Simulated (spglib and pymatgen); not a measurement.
Ti6O11: a form to analyse

Input:

```yaml
crystal:
  lattice:
    - [4.92370, -1.87801, 0.00000]
    - [4.92370, 1.87801, 0.00000]
    - [-0.95308, 0.00000, 20.92388]
  atoms:
    - { symbol: Ti, position: [0.96870, 0.96870, 0.35390] }
    - { symbol: Ti, position: [0.03130, 0.03130, 0.64610] }
    - { symbol: Ti, position: [0.14010, 0.14010, 0.47450] }
    - { symbol: Ti, position: [0.85990, 0.85990, 0.52550] }
    - { symbol: Ti, position: [0.21980, 0.21980, 0.10900] }
    - { symbol: Ti, position: [0.78020, 0.78020, 0.89100] }
    - { symbol: Ti, position: [0.09440, 0.09440, 0.79580] }
    - { symbol: Ti, position: [0.90560, 0.90560, 0.20420] }
    - { symbol: Ti, position: [0.05320, 0.05320, 0.93970] }
    - { symbol: Ti, position: [0.94680, 0.94680, 0.06030] }
    - { symbol: Ti, position: [0.24050, 0.24050, 0.29700] }
    - { symbol: Ti, position: [0.75950, 0.75950, 0.70300] }
    - { symbol: O, position: [0.66530, 0.66530, 0.79270] }
    - { symbol: O, position: [0.33470, 0.33470, 0.20730] }
    - { symbol: O, position: [0.23220, 0.23220, 0.87860] }
    - { symbol: O, position: [0.76780, 0.76780, 0.12140] }
    - { symbol: O, position: [0.42350, 0.42350, 0.34610] }
    - { symbol: O, position: [0.57650, 0.57650, 0.65390] }
    - { symbol: O, position: [0.40730, 0.40730, 0.07000] }
    - { symbol: O, position: [0.59270, 0.59270, 0.93000] }
    - { symbol: O, position: [0.84110, 0.84110, 0.62030] }
    - { symbol: O, position: [0.15890, 0.15890, 0.37970] }
    - { symbol: O, position: [0.86730, 0.86730, 0.97180] }
    - { symbol: O, position: [0.13270, 0.13270, 0.02820] }
    - { symbol: O, position: [0.79050, 0.79050, 0.29100] }
    - { symbol: O, position: [0.20950, 0.20950, 0.70900] }
    - { symbol: O, position: [0.32290, 0.32290, 0.51970] }
    - { symbol: O, position: [0.67710, 0.67710, 0.48030] }
    - { symbol: O, position: [0.95030, 0.95030, 0.44400] }
    - { symbol: O, position: [0.04970, 0.04970, 0.55600] }
    - { symbol: O, position: [0.94430, 0.94430, 0.73110] }
    - { symbol: O, position: [0.05570, 0.05570, 0.26890] }
    - { symbol: O, position: [0.95260, 0.95260, 0.85240] }
    - { symbol: O, position: [0.04740, 0.04740, 0.14760] }
```

Task: Reduce this cell to its standard setting and name the space group.

Result: Monoclinic, point group 2/m, Pearson symbol mS68; the primitive cell holds 34 atoms. Sites, in one of the equivalent choices of origin:

Space group C2/m (No. 12); a = 9.847 Å, b = 3.756 Å, c = 20.946 Å, α = 90.00°, β = 92.61°, γ = 90.00°

```tsv
atom	site	symmetry	x	y	z
Ti	4i	m	0.0313	0.0000	0.6461
Ti	4i	m	0.1401	0.0000	0.4745
Ti	4i	m	0.2198	0.0000	0.1090
Ti	4i	m	0.0944	0.0000	0.7958
Ti	4i	m	0.0532	0.0000	0.9397
Ti	4i	m	0.2405	0.0000	0.2970
O	4i	m	0.3347	0.0000	0.2073
O	4i	m	0.2678	0.5000	0.1214
O	4i	m	0.4235	0.0000	0.3461
O	4i	m	0.4073	0.0000	0.0700
O	4i	m	0.1589	0.0000	0.3797
O	4i	m	0.1327	0.0000	0.0282
O	4i	m	0.2095	0.0000	0.7090
O	4i	m	0.3229	0.0000	0.5197
O	4i	m	0.0497	0.0000	0.5560
O	4i	m	0.0557	0.0000	0.2689
O	4i	m	0.0474	0.0000	0.1476
```

The structure is the DFT-relaxed one (GGA, GGA+U or r2SCAN) of Materials Project entry mp-559964. Worked out with spglib and pymatgen to 0.01 Å.
